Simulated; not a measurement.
An unreduced description of a crystal follows.

```yaml
crystal:
  lattice:
    - [-1.97380, 4.42023, 4.21067]
    - [5.36082, -5.91671, -4.31071]
    - [4.50545, 1.18824, -2.39410]
  atoms:
    - { symbol: Ge, position: [0.27252, 0.00130, 0.60187] }
    - { symbol: Ge, position: [0.27252, 0.50130, 0.10187] }
    - { symbol: Si, position: [0.27252, 0.50130, 0.60187] }
    - { symbol: Si, position: [0.27252, 0.00130, 0.10187] }
```

### Question
Determine the space group and list the independent atoms.

### Answer
Cubic, point group m-3m, Pearson symbol cF8, rock salt structure; the primitive cell holds 2 atoms. Sites, in one of the equivalent choices of origin:

Space group Fm-3m (No. 225); a = b = c = 5.2386 Å, α = β = γ = 90.00°

| atom | site | symmetry | x | y | z |
|---|---|---|---|---|---|
| Ge | 4a | m-3m | 0.0000 | 0.0000 | 0.0000 |
| Si | 4b | m-3m | 0.5000 | 0.5000 | 0.5000 |

The structure was relaxed: PBE, not spin-polarised, no dispersion term. The cell is a decorated prototype, which may or may not be a known phase. Analysis: spglib and pymatgen, 0.01 Å.
